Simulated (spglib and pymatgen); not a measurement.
Space group P4/mbm (No. 127); a = b = 5.3370 Å, c = 3.6044 Å, α = β = γ = 90.00°

| atom | site | symmetry | x | y | z |
|---|---|---|---|---|---|
| Tb | 2a | 4/m.. | 0.0000 | 0.0000 | 0.0000 |
| B | 4h | m.2m | 0.1365 | 0.3635 | 0.5000 |
| C | 4h | m.2m | 0.3379 | 0.1621 | 0.5000 |

Task: Expand the sites to the full conventional cell.

Result: 10 atoms, in fractional coordinates:

| atom | x | y | z |
|---|---|---|---|
| Tb | 0.0000 | 0.0000 | 0.0000 |
| Tb | 0.5000 | 0.5000 | 0.0000 |
| B | 0.1365 | 0.3635 | 0.5000 |
| B | 0.3635 | 0.8635 | 0.5000 |
| B | 0.6365 | 0.1365 | 0.5000 |
| B | 0.8635 | 0.6365 | 0.5000 |
| C | 0.1621 | 0.6621 | 0.5000 |
| C | 0.3379 | 0.1621 | 0.5000 |
| C | 0.6621 | 0.8379 | 0.5000 |
| C | 0.8379 | 0.3379 | 0.5000 |

Coordinates from mp-10854 of the Materials Project (computed, not measured). (spglib and pymatgen; tolerance 0.01 Å.)
